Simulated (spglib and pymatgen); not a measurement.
# NaEu(MoO4)2 in I-4

Space group I-4 (No. 82); a = b = 5.347 Å, c = 11.639 Å, α = β = γ = 90.00°

```tsv
atom	site	symmetry	x	y	z
Na	2b	-4..	0.0000	0.0000	0.5000
Eu	2c	-4..	0.0000	0.5000	0.2500
Mo	2d	-4..	0.5000	0.0000	0.2500
Mo	2a	-4..	0.0000	0.0000	0.0000
O	8g	1	0.1459	0.7596	0.0863
O	8g	1	0.3422	0.2382	0.1673
```

Question: Expand the sites to the full conventional cell.

Answer: 24 atoms, in fractional coordinates:

| atom | x | y | z |
|---|---|---|---|
| Na | 0.0000 | 0.0000 | 0.5000 |
| Na | 0.5000 | 0.5000 | 0.0000 |
| Eu | 0.0000 | 0.5000 | 0.2500 |
| Eu | 0.5000 | 0.0000 | 0.7500 |
| Mo | 0.0000 | 0.5000 | 0.7500 |
| Mo | 0.5000 | 0.0000 | 0.2500 |
| Mo | 0.0000 | 0.0000 | 0.0000 |
| Mo | 0.5000 | 0.5000 | 0.5000 |
| O | 0.1459 | 0.7596 | 0.0863 |
| O | 0.2404 | 0.1459 | 0.9137 |
| O | 0.2596 | 0.3541 | 0.4137 |
| O | 0.3541 | 0.7404 | 0.5863 |
| O | 0.6459 | 0.2596 | 0.5863 |
| O | 0.7404 | 0.6459 | 0.4137 |
| O | 0.7596 | 0.8541 | 0.9137 |
| O | 0.8541 | 0.2404 | 0.0863 |
| O | 0.1578 | 0.2618 | 0.6673 |
| O | 0.2382 | 0.6578 | 0.8327 |
| O | 0.2618 | 0.8422 | 0.3327 |
| O | 0.3422 | 0.2382 | 0.1673 |
| O | 0.6578 | 0.7618 | 0.1673 |
| O | 0.7382 | 0.1578 | 0.3327 |
| O | 0.7618 | 0.3422 | 0.8327 |
| O | 0.8422 | 0.7382 | 0.6673 |

Coordinates from mp-1210114 of the Materials Project (computed, not measured). By spglib and pymatgen, symprec 0.01 Å.
